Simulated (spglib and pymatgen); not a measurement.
## Bi₂MoO₆ in Pca2₁

Space group Pca2₁ (No. 29); a = 5.5270 Å, b = 16.2980 Å, c = 5.5281 Å, α = β = γ = 90.00°

```
atom  site  symmetry       x       y       z
----  ----  --------  ------  ------  ------
Bi      4a         1  0.4759  0.5773  0.0556
Bi      4a         1  0.0230  0.0772  0.0396
Mo      4a         1  0.4929  0.2496  0.0267
O       4a         1  0.4138  0.6448  0.4470
O       4a         1  0.2240  0.2730  0.1849
O       4a         1  0.6972  0.2264  0.2610
O       4a         1  0.0773  0.1434  0.4289
O       4a         1  0.2386  0.4988  0.2753
O       4a         1  0.7618  0.0011  0.2585
```

Task: Expand the sites to the full conventional cell.

Result: 36 atoms, in fractional coordinates:

```csv
atom,x,y,z
Bi,0.0241,0.5773,0.5556
Bi,0.4759,0.5773,0.0556
Bi,0.5241,0.4227,0.5556
Bi,0.9759,0.4227,0.0556
Bi,0.0230,0.0772,0.0396
Bi,0.4770,0.0772,0.5396
Bi,0.5230,0.9228,0.0396
Bi,0.9770,0.9228,0.5396
Mo,0.0071,0.2496,0.5267
Mo,0.4929,0.2496,0.0267
Mo,0.5071,0.7504,0.5267
Mo,0.9929,0.7504,0.0267
O,0.0862,0.6448,0.9470
O,0.4138,0.6448,0.4470
O,0.5862,0.3552,0.9470
O,0.9138,0.3552,0.4470
O,0.2240,0.2730,0.1849
O,0.2760,0.2730,0.6849
O,0.7240,0.7270,0.1849
O,0.7760,0.7270,0.6849
O,0.1972,0.7736,0.2610
O,0.3028,0.7736,0.7610
O,0.6972,0.2264,0.2610
O,0.8028,0.2264,0.7610
O,0.0773,0.1434,0.4289
O,0.4227,0.1434,0.9289
O,0.5773,0.8566,0.4289
O,0.9227,0.8566,0.9289
O,0.2386,0.4988,0.2753
O,0.2614,0.4988,0.7753
O,0.7386,0.5012,0.2753
O,0.7614,0.5012,0.7753
O,0.2382,0.9989,0.7585
O,0.2618,0.9989,0.2585
O,0.7382,0.0011,0.7585
O,0.7618,0.0011,0.2585
```

Structure: Materials Project mp-23064, relaxed with DFT. Analysis: spglib and pymatgen, 0.01 Å.
